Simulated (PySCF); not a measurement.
Gas-phase reaction: SiH3 + F2 = SiHF2 + H2

Method: PySCF energies plus ideal-gas RRHO corrections (1 bar). † marks an energy on the PBE0/def2-TZVP geometry and frequencies; other levels use their own. CCSD(T) freezes the core. Open shells (unrestricted): SiH3 (multiplicity 2), SiHF2 (multiplicity 2); the rest are closed-shell singlets. SiHF2: computed as isolated molecules; such fragments, hydroxides, amides, oligomers or adducts are transient or little studied in the gas. CCSD(T) isn't extrapolated to the basis-set limit.

r2SCAN/def2-TZVP† gives ΔH°(298 K) = -771 kJ.

What do CCSD(T)/def2-TZVPP†, PBE0/def2-SVP†, PBE/def2-SVP give?

CCSD(T)/def2-TZVPP†: -767 kJ; PBE0/def2-SVP†: -708 kJ; PBE/def2-SVP: -688 kJ. For scale, ΔH°(298 K) is -771 kJ at this level, -772 kJ at ωB97M-V/def2-TZVP†, and runs from -818 to -617 kJ over the 20 levels computed.
